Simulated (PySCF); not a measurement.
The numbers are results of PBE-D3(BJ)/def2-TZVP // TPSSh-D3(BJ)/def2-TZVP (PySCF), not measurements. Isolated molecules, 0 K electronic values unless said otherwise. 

Reference species (SMILES): `[Cl][Al][Cl]` (neutral, multiplicity 2).

```
Property        Value
-------------  ------
dipole moment  1.36 D
```

Changed species: `[AlH2]` (radical fragment; the reference has radical fragment).

Task: What does the change do to the dipole moment?

Result: the dipole moment decreases by 0.97 D, to 0.39 D.
